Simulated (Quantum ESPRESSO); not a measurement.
A dielectric-response calculation of CaO (Fm-3m, 2 atoms in the cell) with Quantum ESPRESSO.

Level of theory: PBE, GBRV 1.5 ultrasoft (PBE) pseudopotentials (plane waves; Quantum ESPRESSO).

```
CELL_PARAMETERS angstrom
     -2.41222     0.00000     2.41222
      0.00000     2.41222     2.41222
     -2.41222     2.41222     0.00000
ATOMIC_POSITIONS crystal
  Ca 0.00000 0.00000 0.00000
  O  0.50000 0.50000 0.50000
```

Reference input (self-consistent single point, DFT, PBE, plane waves, GBRV 1.5 ultrasoft (PBE) pseudopotentials): ecutwfc = 40 Ry; ecutrho = 200 Ry; occupations = smearing; smearing = fermi-dirac; degauss = 0.00147 Ry; potentials = {Ca: ca_pbe_v1.uspp.F.UPF, O: o_pbe_v1.2.uspp.F.UPF}; K_POINTS = automatic 9 9 9 0 0 0; conv_thr = 1e-08 Ry; mixing_beta = 0.7. This run's input differs from it in these lines:

```diff
@@ -15,5 +15,4 @@
  ecutrho = 200,
- occupations = 'smearing',
- smearing = 'fermi-dirac',
- degauss = 0.00147,
+ occupations = 'fixed',
+ nbnd = 14,
 /
@@ -30,3 +29,3 @@
 K_POINTS {automatic}
-9 9 9  0 0 0
+11 11 11  1 1 1
```

Step 2 (ph.x):

```fortran
phonons at the zone centre
&INPUTPH
 prefix = 'scf',
 outdir = './tmp/',
 tr2_ph = 1.0d-14,
 trans = .false.,
 epsil = .true.,
 zeu = .true.,
/
0.0 0.0 0.0
```

Output (repeated stretches shortened):

Output of step 1:

```
     Self-consistent Calculation

     iteration #  1     ecut=    40.00 Ry     beta= 0.70

     total energy              =    -107.26267175 Ry
     estimated scf accuracy    <       0.49598738 Ry

     iteration #  2     ecut=    40.00 Ry     beta= 0.70

     total energy              =    -107.22258237 Ry
     estimated scf accuracy    <       1.49517356 Ry

     iteration #  3     ecut=    40.00 Ry     beta= 0.70

     total energy              =    -107.51250144 Ry
     estimated scf accuracy    <       0.01451118 Ry

   [... 3 blocks of this kind left out ...]

     iteration #  7     ecut=    40.00 Ry     beta= 0.70

     total energy              =    -107.51369742 Ry
     estimated scf accuracy    <       0.00000031 Ry

     iteration #  8     ecut=    40.00 Ry     beta= 0.70
     End of self-consistent calculation

     Number of k-points >= 100: set verbosity='high' to print the bands.

     highest occupied, lowest unoccupied level (ev):     7.6280   11.3905

!    total energy              =    -107.51369746 Ry
     estimated scf accuracy    <          1.1E-09 Ry

     convergence has been achieved in   8 iterations

     Forces acting on atoms (cartesian axes, Ry/au):

     atom    1 type  1   force =    -0.00000000    0.00000000   -0.00000000
     atom    2 type  2   force =     0.00000000    0.00000000    0.00000000

     Total force =     0.000000     Total SCF correction =     0.000000

          total   stress  (Ry/bohr**3)                   (kbar)     P=        4.72
   0.00003207  -0.00000000   0.00000000            4.72       -0.00        0.00
  -0.00000000   0.00003207  -0.00000000           -0.00        4.72       -0.00
   0.00000000  -0.00000000   0.00003207            0.00       -0.00        4.72

   JOB DONE.
```

Output of step 2:

```
     Reading xml data from directory:

     ./tmp/scf.save/

     G-vector sticks info
     --------------------
     sticks:   dense  smooth     PW     G-vecs:    dense   smooth      PW
     Sum         583     451    151                 9185     6423    1243

     Reading collected, re-writing distributed wavefunctions in ./tmp/

     Number and degeneracy of irreps per q-point
       N         xq(1)         xq(2)         xq(3)   N irreps
       1   0.000000000   0.000000000   0.000000000       2
        3   3

     Calculation of q =    0.0000000   0.0000000   0.0000000

     phonons at the zone centre

     bravais-lattice index     =            2
     lattice parameter (alat)  =       9.1169  a.u.
     unit-cell volume          =     189.4413 (a.u.)^3
     number of atoms/cell      =            2
     number of atomic types    =            2
     kinetic-energy cut-off    =      40.0000  Ry
     charge density cut-off    =     200.0000  Ry
     convergence threshold     =      1.0E-14
     beta                      =       0.7000
     number of iterations used =            4
     Exchange-correlation= PBE
                           (   1   4   3   4   0   0   0)

     crystal axes: (cart. coord. in units of alat)
               a(1) = ( -0.5000  0.0000  0.5000 )
               a(2) = (  0.0000  0.5000  0.5000 )
               a(3) = ( -0.5000  0.5000  0.0000 )

     reciprocal axes: (cart. coord. in units 2 pi/alat)
               b(1) = ( -1.0000 -1.0000  1.0000 )
               b(2) = (  1.0000  1.0000  1.0000 )
               b(3) = ( -1.0000  1.0000 -1.0000 )

     Atoms inside the unit cell:

     Cartesian axes

     site n.  atom      mass           positions (alat units)
        1  Ca     40.0780   tau(    1) = (    0.00000    0.00000    0.00000  )
        2  O      15.9990   tau(    2) = (   -0.50000    0.50000    0.50000  )

     49 Sym.Ops. (with q -> -q+G )

     G cutoff =  421.0755  (   9185 G-vectors)     FFT grid: ( 30, 30, 30)
     number of k points=   146

     ./ca_pbe_v1.uspp.F.UPF
     Pseudo is Ultrasoft + core correction, Zval = 10.0
     Using radial grid of  845 points,  6 beta functions with:
     Q(r) pseudized with  8 coefficients,  rinner =    1.500   1.500   1.500
                                                       1.500   1.500

     ./o_pbe_v1.2.uspp.F.UPF
     Pseudo is Ultrasoft + core correction, Zval =  6.0
     Using radial grid of  737 points,  5 beta functions with:
     Q(r) pseudized with  8 coefficients,  rinner =    0.900   0.900   0.900
                                                       0.900   0.900

     Mode symmetry, O_h (m-3m)  point group:

     Electric field:
     Dielectric constant
     Born effective charges as d Force / d E

     Atomic displacements:
     There are    2 irreducible representations

     Representation     1      3 modes -  To be done

     Representation     2      3 modes -  To be done

     Electric Fields Calculation

      iter #   1   av.it.:   5.7
      thresh= 1.000E-02 alpha_mix =  0.700 |ddv_scf|^2 =  4.702E-08

      iter #   2   av.it.:  10.8
      thresh= 2.168E-05 alpha_mix =  0.700 |ddv_scf|^2 =  4.733E-09

   [... 3 blocks of this kind left out ...]

      iter #   6   av.it.:  10.5
      thresh= 3.296E-08 alpha_mix =  0.700 |ddv_scf|^2 =  8.116E-16

     End of electric fields calculation

          Dielectric constant in cartesian axis

          (       3.779468545      -0.000000000      -0.000000000 )
          (      -0.000000000       3.779468545       0.000000000 )
          (      -0.000000000       0.000000000       3.779468545 )

          Effective charges (d Force / dE) in cartesian axis without acoustic sum rule applied (asr)

           atom    1  Ca    Mean Z*:        2.35357
      Ex  (        2.35357       -0.00000        0.00000 )
      Ey  (       -0.00000        2.35357       -0.00000 )
      Ez  (       -0.00000       -0.00000        2.35357 )
           atom    2  O     Mean Z*:       -2.35116
      Ex  (       -2.35116       -0.00000        0.00000 )
      Ey  (        0.00000       -2.35116       -0.00000 )
      Ez  (        0.00000       -0.00000       -2.35116 )

          Effective charges Sum: Mean:        0.00241
              0.00241       -0.00000        0.00000
             -0.00000        0.00241       -0.00000
              0.00000       -0.00000        0.00241

          Effective charges (d Force / dE) in cartesian axis with asr applied:
           atom    1  Ca    Mean Z*:        2.35236
      E*x (        2.35236       -0.00000       -0.00000 )
      E*y (       -0.00000        2.35236        0.00000 )
      E*z (       -0.00000        0.00000        2.35236 )
           atom    2  O     Mean Z*:       -2.35236
      E*x (       -2.35236        0.00000        0.00000 )
      E*y (        0.00000       -2.35236        0.00000 )
      E*z (        0.00000       -0.00000       -2.35236 )
   JOB DONE.
```

The run converged in 8 iterations. 

Summary of the result:
```
Property                                                                                            Result
----------------------------------------------------------------------------------------  ----------------
Free energy E − TS                                                                           -1462.7984 eV
Top of the valence band (on the code's own zero)                                                   7.63 eV
Gap on the k-point mesh                                                                            3.76 eV
Pressure                                                                                          0.47 GPa
ε∞ at this k-point mesh, which may be far from converged in small-gap cells (xx, yy, zz)  3.78, 3.78, 3.78
Born charges at this mesh (mean of the diagonal, e)                                       Ca 2.35, O -2.35
```

The starting cell has typed, rounded lattice constants, without a prior relaxation at this level. Its lattice was rescaled by up to half a per cent. The shifted mesh does not hold Γ, so a gap read on it misses any band edge there.
